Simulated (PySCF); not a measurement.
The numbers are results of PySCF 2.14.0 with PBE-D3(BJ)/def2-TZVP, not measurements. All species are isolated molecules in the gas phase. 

Reference species (SMILES): `O=C1CC1` (neutral, multiplicity 1).

```json
{
  "HOMO": "-5.53 eV",
  "HOMO–LUMO gap": "3.36 eV"
}
```

Changed species: `C1[C@@H]2O[C@H]12`.

Question: Give the shifts of the HOMO and HOMO–LUMO gap.

Answer: the HOMO increases by 0.31 eV, to -5.22 eV; the HOMO–LUMO gap rises by 2.31 eV, to 5.67 eV.
